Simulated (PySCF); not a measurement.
PySCF input for Si(AsH2)(F)2(Me) (CH5AsF2Si), SMILES C[Si](F)(F)[AsH2], TDDFT-CAM-B3LYP/def2-SVPD. Coordinates come from a B3LYP-D3(BJ)/def2-SVP optimisation. The structure was generated by enumeration, and PubChem lists no compound with its InChIKey, so it may never have been made.

```python
import numpy as np
from pyscf import gto, scf, dft, tdscf

mol = gto.M(
    atom='''
    C     1.53905366   -1.79807707    0.00000000
    Si   -0.06572227   -0.86331500   -0.00000000
    F    -0.93248745   -1.31411784   -1.29925036
    F    -0.93248747   -1.31411783    1.29925036
    As    0.02082125    1.50149877   -0.00000000
    H     2.13356598   -1.54906649   -0.89271190
    H     1.34630063   -2.88334073    0.00000002
    H     2.13356597   -1.54906650    0.89271193
    H     1.08501512    1.48050376    1.10140908
    H     1.08501513    1.48050376   -1.10140908
    ''',
    basis='def2-SVPD',
    charge=0,
    spin=0,
    symmetry=True,
    max_memory=1600,
    verbose=4,
)
mf = dft.RKS(mol, xc='cam-b3lyp').density_fit(auxbasis='def2-universal-jkfit')
mf.grids.level = 3
mf.conv_tol = 1e-9
mf.max_cycle = 100
mf.kernel()
mf.grids = dft.Grids(mol).set(level=1).build(with_non0tab=True)  # coarser grid for the response kernel
td = tdscf.TDDFT(mf)
td.singlet = True
td.nstates = 10
td.conv_tol = 1e-4
td.positive_eig_threshold = 1e-6
td.kernel(x0=td.get_init_guess(mf, 15))
td.analyze()
tt = tdscf.TDA(mf)
tt.singlet = False
tt.nstates = 4
tt.conv_tol = 1e-4
tt.positive_eig_threshold = 1e-6
tt.kernel(x0=tt.get_init_guess(mf, 9))
tt.analyze(verbose=3)
```

Log of the run:

```
PySCF version 2.14.0

[INPUT] verbose = 4
[INPUT] num. atoms = 10
[INPUT] num. electrons = 76
[INPUT] charge = 0
[INPUT] spin (= nelec alpha-beta = 2S) = 0
[INPUT] symmetry True subgroup None
[INPUT] Mole.unit = angstrom
[INPUT] Symbol           X                Y                Z      unit          X                Y                Z       unit  Magmom
[INPUT]  1 C      1.539053660000  -1.798077070000   0.000000000000 AA    2.908389908409  -3.397873213160   0.000000000000 Bohr   0.0
[INPUT]  2 Si    -0.065722270000  -0.863315000000   0.000000000000 AA   -0.124197090585  -1.631428909229   0.000000000000 Bohr   0.0
[INPUT]  3 F     -0.932487450000  -1.314117840000  -1.299250360000 AA   -1.762145895094  -2.483322813005  -2.455227347643 Bohr   0.0
[INPUT]  4 F     -0.932487470000  -1.314117830000   1.299250360000 AA   -1.762145932889  -2.483322794108   2.455227347643 Bohr   0.0
[INPUT]  5 As     0.020821250000   1.501498770000   0.000000000000 AA    0.039346460071   2.837421451671   0.000000000000 Bohr   0.0
[INPUT]  6 H      2.133565980000  -1.549066490000  -0.892711900000 AA    4.031855370889  -2.927311414841  -1.686980999140 Bohr   0.0
[INPUT]  7 H      1.346300630000  -2.883340730000   0.000000020000 AA    2.544139472029  -5.448724303503   0.000000037795 Bohr   0.0
[INPUT]  8 H      2.133565970000  -1.549066500000   0.892711930000 AA    4.031855351992  -2.927311433739   1.686981055832 Bohr   0.0
[INPUT]  9 H      1.085015120000   1.480503760000   1.101409080000 AA    2.050381417812   2.797746632789   2.081361512309 Bohr   0.0
[INPUT] 10 H      1.085015130000   1.480503760000  -1.101409080000 AA    2.050381436709   2.797746632789  -2.081361512309 Bohr   0.0

nuclear repulsion = 447.856829471472
point group symmetry = Cs
symmetry origin: [-4.97296409e-10 -5.96755636e-09  1.24324087e-09]
symmetry axis x: [ 1.00000000e+00 -1.57487695e-10 -1.84983733e-08]
symmetry axis y: [1.57487696e-10 1.00000000e+00 3.26550346e-11]
symmetry axis z: [ 1.84983733e-08 -3.26550408e-11  1.00000000e+00]
num. orbitals of irrep A' = 102
num. orbitals of irrep A" = 66
number of shells = 70
number of NR pGTOs = 268
number of NR cGTOs = 168
basis = def2-SVPD
ecp = {}


******** <class 'pyscf.df.df_jk.DFSymAdaptedRKS'> ********
method = DFSymAdaptedRKS
initial guess = minao
damping factor = 0
level_shift factor = 0
DIIS = <class 'pyscf.scf.diis.CDIIS'>
diis_start_cycle = 1
diis_space = 8
diis_damp = 0
SCF conv_tol = 1e-09
SCF conv_tol_grad = None
SCF max_cycles = 100
direct_scf = False
XC library pyscf.dft.libxc version 7.1.2
    S. Lehtola, C. Steigemann, M. J. T. Oliveira, and M. A. L. Marques,  SoftwareX 7, 1–5 (2018)
XC functionals = cam-b3lyp
    T. Yanai, D. P. Tew, and N. C. Handy,  Chem. Phys. Lett. 393, 51 (2004)
radial grids:
    Treutler-Ahlrichs [JCP 102, 346 (1995); DOI:10.1063/1.469408] (M4) radial grids

becke partition: Becke, JCP 88, 2547 (1988); DOI:10.1063/1.454033
pruning grids: <function nwchem_prune>
grids dens level: 3
symmetrized grids: True
atomic radii adjust function: <function treutler_atomic_radii_adjust>
small_rho_cutoff = 0
Freeze 0 electrons in irreps []
    76 free electrons in irreps A' A"
Set gradient conv threshold to 3.16228e-05
Initial guess from minao.
tot grids = 131288
******** <class 'pyscf.df.df.DF'> ********
auxbasis = def2-universal-jkfit
Create RSH-DF object <pyscf.df.df.DF object> for omega=0.33
******** <class 'pyscf.df.df.DF'> ********
auxbasis = auxmol.basis = def2-universal-jkfit
init E= -2765.20012359295
HOMO (A') = -0.299444169295572  LUMO (A') = -0.012082481365876  gap/eV = 7.81951
cycle= 1 E= -2765.74345919993  delta_E= -0.543  |g|= 0.726  |ddm|=  3.9
HOMO (A') = -0.335196906917201  LUMO (A') = 0.0150131330464514  gap/eV = 9.52970
cycle= 2 E= -2765.70130875685  delta_E= 0.0422  |g|= 0.942  |ddm|= 1.59
HOMO (A') = -0.33158213927696  LUMO (A') = 0.021675715552314  gap/eV = 9.61264
cycle= 3 E= -2765.83944756508  delta_E= -0.138  |g|= 0.066  |ddm|= 0.724
HOMO (A') = -0.333609012389784  LUMO (A') = 0.0229365710637981  gap/eV = 9.70210
cycle= 4 E= -2765.84026260472  delta_E= -0.000815  |g|= 0.0194  |ddm|= 0.107
HOMO (A') = -0.333466255105662  LUMO (A') = 0.0231913920652467  gap/eV = 9.70515
cycle= 5 E= -2765.84035654144  delta_E= -9.39e-05  |g|= 0.00521  |ddm|= 0.0323
HOMO (A') = -0.333266169781002  LUMO (A') = 0.0231304660619034  gap/eV = 9.69805
cycle= 6 E= -2765.84036485612  delta_E= -8.31e-06  |g|= 0.001  |ddm|= 0.00981
HOMO (A') = -0.333334832139231  LUMO (A') = 0.0231393079403017  gap/eV = 9.70016
cycle= 7 E= -2765.84036524925  delta_E= -3.93e-07  |g|= 0.000313  |ddm|= 0.00246
HOMO (A') = -0.333350814388223  LUMO (A') = 0.0231272928287041  gap/eV = 9.70026
cycle= 8 E= -2765.84036528825  delta_E= -3.9e-08  |g|= 0.00011  |ddm|= 0.000794
HOMO (A') = -0.333354426993589  LUMO (A') = 0.0231263855696264  gap/eV = 9.70034
cycle= 9 E= -2765.84036529123  delta_E= -2.99e-09  |g|= 2.28e-05  |ddm|= 0.000232
HOMO (A') = -0.333351641716532  LUMO (A') = 0.0231272982999009  gap/eV = 9.70029
cycle= 10 E= -2765.84036529146  delta_E= -2.29e-10  |g|= 7.38e-06  |ddm|= 7.65e-05
HOMO (A') = -0.333353492720859  LUMO (A') = 0.0231268352565968  gap/eV = 9.70032
Extra cycle  E= -2765.84036529147  delta_E= -1.14e-11  |g|= 6.46e-06  |ddm|= 2.28e-05
converged SCF energy = -2765.84036529147
tot grids = 41888
Overwritten attributes  positive_eig_threshold  of <class 'pyscf.tdscf.rks.TDDFT'>


******** <class 'pyscf.tdscf.rks.TDDFT'> for <class 'pyscf.df.df_jk.DFSymAdaptedRKS'> ********
nstates = 10 singlet
deg_eia_thresh = 1.000e-03
wfnsym = None
conv_tol = 0.0001
eigh lindep = 1e-12
eigh level_shift = 0
eigh max_cycle = 100


Excitation energies (eV)
[6.47990582 6.62111939 7.23991634 7.74817318 8.00880832 8.12479346
 8.28687667 8.35180596 8.52903892 8.97289809]

** Singlet excitation energies and oscillator strengths **
Excited State   1:  ???      6.47991 eV    191.34 nm  f=0.0112
      38 -> 40        0.69525
Excited State   2:   A'      6.62112 eV    187.26 nm  f=0.0499
      38 -> 39       -0.66910
      38 -> 41        0.13160
      38 -> 42        0.14884
Excited State   3:  ???      7.23992 eV    171.25 nm  f=0.3818
      37 -> 41       -0.15647
      37 -> 44       -0.10379
      38 -> 39        0.10258
      38 -> 41        0.62500
      38 -> 42       -0.16865
Excited State   4:  ???      7.74817 eV    160.02 nm  f=0.0149
      37 -> 40       -0.21021
      38 -> 43        0.65535
Excited State   5:   A'      8.00881 eV    154.81 nm  f=0.0294
      37 -> 39        0.54864
      37 -> 41       -0.16339
      38 -> 42        0.31712
      38 -> 44       -0.16654
Excited State   6:  ???      8.12479 eV    152.60 nm  f=0.1072
      37 -> 39       -0.22867
      38 -> 44       -0.57079
      38 -> 45       -0.27539
Excited State   7:  ???      8.28688 eV    149.62 nm  f=0.0605
      36 -> 39       -0.14252
      36 -> 41        0.20759
      37 -> 40       -0.61070
      38 -> 43       -0.17849
Excited State   8:  ???      8.35181 eV    148.45 nm  f=0.1076
      37 -> 39        0.11304
      37 -> 41       -0.45595
      38 -> 39       -0.12954
      38 -> 41       -0.18220
      38 -> 42       -0.42970
      38 -> 44       -0.10075
Excited State   9:  ???      8.52904 eV    145.37 nm  f=0.1876
      37 -> 39       -0.30506
      37 -> 41       -0.44620
      37 -> 42        0.14115
      38 -> 42        0.36694
      38 -> 44        0.10932
Excited State  10:  ???      8.97290 eV    138.18 nm  f=0.0161
      38 -> 44        0.21616
      38 -> 45       -0.44436
      38 -> 46        0.43440
      38 -> 49       -0.17559
      38 -> 50       -0.10138

** Transition electric dipole moments (AU) **
state          X           Y           Z        Dip. S.      Osc.
  1        -0.0000      0.0000      0.2659      0.0707      0.0112
  2         0.4965     -0.2474      0.0000      0.3077      0.0499
  3        -0.2557      1.4447     -0.0000      2.1524      0.3818
  4         0.0000     -0.0000     -0.2804      0.0786      0.0149
  5         0.2886      0.2584      0.0000      0.1501      0.0294
  6        -0.6177      0.3965      0.0000      0.5387      0.1072
  7        -0.0000      0.0000      0.5458      0.2979      0.0605
  8         0.3005     -0.6601      0.0000      0.5261      0.1076
  9        -0.1707     -0.9321      0.0000      0.8979      0.1876
 10         0.2497      0.1034     -0.0000      0.0730      0.0161

** Transition velocity dipole moments (imaginary part, AU) **
state          X           Y           Z        Dip. S.      Osc.
  1        -0.0000     -0.0000      0.0635      0.0040      0.0113
  2         0.1262     -0.0612      0.0000      0.0197      0.0539
  3        -0.0714      0.3875      0.0000      0.1553      0.3891
  4         0.0000      0.0000     -0.0816      0.0067      0.0156
  5         0.0891      0.0766     -0.0000      0.0138      0.0313
  6        -0.1899      0.1224      0.0000      0.0510      0.1139
  7        -0.0000     -0.0000      0.1668      0.0278      0.0609
  8         0.0957     -0.2053      0.0000      0.0513      0.1114
  9        -0.0541     -0.2983     -0.0000      0.0919      0.1954
 10         0.0850      0.0350     -0.0000      0.0085      0.0171

** Transition magnetic dipole moments (imaginary part, AU) **
state          X           Y           Z
  1        -0.3555     -0.2290      0.0000
  2         0.0000     -0.0000      0.6026
  3         0.0000     -0.0000      0.4303
  4         1.2016      0.2198     -0.0000
  5        -0.0000      0.0000      0.5413
  6         0.0000     -0.0000     -1.3269
  7        -0.8016     -0.9791      0.0000
  8         0.0000      0.0000      0.1258
  9        -0.0000     -0.0000     -0.0174
 10        -0.0000      0.0000      0.5966
Overwritten attributes  positive_eig_threshold  of <class 'pyscf.tdscf.rks.TDA'>


******** <class 'pyscf.tdscf.rks.TDA'> for <class 'pyscf.df.df_jk.DFSymAdaptedRKS'> ********
nstates = 4 triplet
deg_eia_thresh = 1.000e-03
wfnsym = None
conv_tol = 0.0001
eigh lindep = 1e-12
eigh level_shift = 0
eigh max_cycle = 100


Excitation energies (eV)
[5.71962525 5.73786333 6.37452838 6.90350472]

** Triplet excitation energies and oscillator strengths **
Excited State   1:   A'      5.71963 eV    216.77 nm  f=0.0000
Excited State   2:   A"      5.73786 eV    216.08 nm  f=0.0000
Excited State   3:   A'      6.37453 eV    194.50 nm  f=0.0000
Excited State   4:   A"      6.90350 eV    179.60 nm  f=0.0000
```

The calculation finished and met its thresholds.
